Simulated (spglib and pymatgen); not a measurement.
This cell was written in a non-standard basis with a shifted origin.

```xyz
24
Lattice="-4.0761 -7.0693 5.0120 -9.4755 -1.3216 -0.4212 -8.9713 -1.8938 -9.9672" Properties=species:S:1:pos:R:3 pbc="T T T"
Cd    -9.1781    -7.5180     4.5634
Cd    -6.2522    -2.9093    -1.9085
Cd   -12.6765    -3.8054    -2.1941
Cd    -9.0157    -7.7023     1.4896
Ni   -13.5522    -7.8899    -4.7336
Ni   -13.8396    -7.5637     0.7080
Ni   -15.8737    -5.4186    -7.0697
Ni   -11.7997    -4.8504    -6.8886
Y    -13.7813    -7.1008    -2.0549
Y    -18.4890    -6.4212    -7.1477
Y    -13.9214    -5.1331    -5.0792
Y    -11.0190    -5.7668    -0.1942
Y     -7.6615    -2.2072    -5.0103
Y    -10.8306    -5.9806    -3.7610
Y    -11.2481    -2.7074    -5.1697
Y     -7.4786    -5.2730    -0.0368
Y    -18.2887    -9.4497    -2.1521
Y    -11.0573    -2.9240    -8.7831
Y     -4.7501    -3.4662     1.1032
Y    -12.0848    -7.0666     2.8362
Y     -9.4960    -3.1254    -2.0669
Y    -16.7657    -6.8084    -4.0248
Y    -16.9461    -3.7454    -9.0448
Y     -6.3662    -6.2690     3.0903
```

Q: Reduce this cell to its standard setting and name the space group.

A: Cubic, point group -43m, Pearson symbol cF96; the primitive cell holds 24 atoms. Sites, in one of the equivalent choices of origin:

Space group F-43m (No. 216); a = 13.543 Å, b = 13.543 Å, c = 13.543 Å, α = 90.00°, β = 90.00°, γ = 90.00°

```csv
atom,site,symmetry,x,y,z
Y,16e,.3m,0.8491,0.8491,0.8491
Y,24f,2.mm,0.0000,0.0000,0.3107
Y,24g,2.mm,0.0632,0.2500,0.2500
Cd,16e,.3m,0.0805,0.0805,0.0805
Ni,16e,.3m,0.6425,0.6425,0.6425
```

The structure is the DFT-relaxed one (GGA, GGA+U or r2SCAN) of Materials Project entry mp-1207794. Analysis: spglib and pymatgen, 0.01 Å.
